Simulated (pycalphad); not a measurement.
Source of the numbers: pycalphad with the COST 507 light-alloy database (1999); pressure 1 atm. The database dates from 1999; later assessments differ in places, in temperatures and in the compounds included. Kinetics are ignored, which matters at the lower temperatures.

Molar enthalpy of Mo-32.4Ti (wt.%) in equilibrium (SER reference):

```json
[
 {"T (K)": "3100", "H (kJ/mol)": "127.54", "phases": "LIQUID"},
 {"T (K)": "2950", "H (kJ/mol)": "120.87", "phases": "LIQUID"},
 {"T (K)": "2800", "H (kJ/mol)": "114.22", "phases": "LIQUID"},
 {"T (K)": "2650", "H (kJ/mol)": "107.64", "phases": "LIQUID"},
 {"T (K)": "2550", "H (kJ/mol)": "103.30", "phases": "LIQUID"},
 {"T (K)": "2500", "H (kJ/mol)": "101.15", "phases": "LIQUID"},
 {"T (K)": "2350", "H (kJ/mol)": "71.09", "phases": "BCC_A2 + LIQUID"},
 {"T (K)": "2300", "H (kJ/mol)": "66.53", "phases": "BCC_A2"},
 {"T (K)": "2250", "H (kJ/mol)": "64.47", "phases": "BCC_A2"},
 {"T (K)": "2200", "H (kJ/mol)": "62.44", "phases": "BCC_A2"},
 {"T (K)": "2050", "H (kJ/mol)": "56.57", "phases": "BCC_A2"},
 {"T (K)": "1900", "H (kJ/mol)": "50.99", "phases": "BCC_A2"},
 {"T (K)": "1750", "H (kJ/mol)": "45.72", "phases": "BCC_A2"},
 {"T (K)": "1600", "H (kJ/mol)": "40.70", "phases": "BCC_A2"},
 {"T (K)": "1450", "H (kJ/mol)": "35.91", "phases": "BCC_A2"},
 {"T (K)": "1300", "H (kJ/mol)": "31.31", "phases": "BCC_A2"},
 {"T (K)": "1150", "H (kJ/mol)": "26.85", "phases": "BCC_A2"},
 {"T (K)": "1000", "H (kJ/mol)": "22.52", "phases": "BCC_A2"},
 {"T (K)": "850", "H (kJ/mol)": "18.29", "phases": "BCC_A2"},
 {"T (K)": "700", "H (kJ/mol)": "14.17", "phases": "BCC_A2"},
 {"T (K)": "550", "H (kJ/mol)": "9.12", "phases": "BCC_A2 + HCP_A3"}
]
```

Cooling from 2500 K to 2300 K, across the freezing range, releases 34.6 kJ/mol, or 478 J/g. The slope is 43 J/(mol K) in the liquid and 41 J/(mol K) just below the solidus, where it includes any heat of precipitation. Liquidus 2480 K, solidus 2335 K. Changes were sought between steps of 50 K, so a narrower field can be missed.

BCC_A2 is bcc; HCP_A3 is hcp.
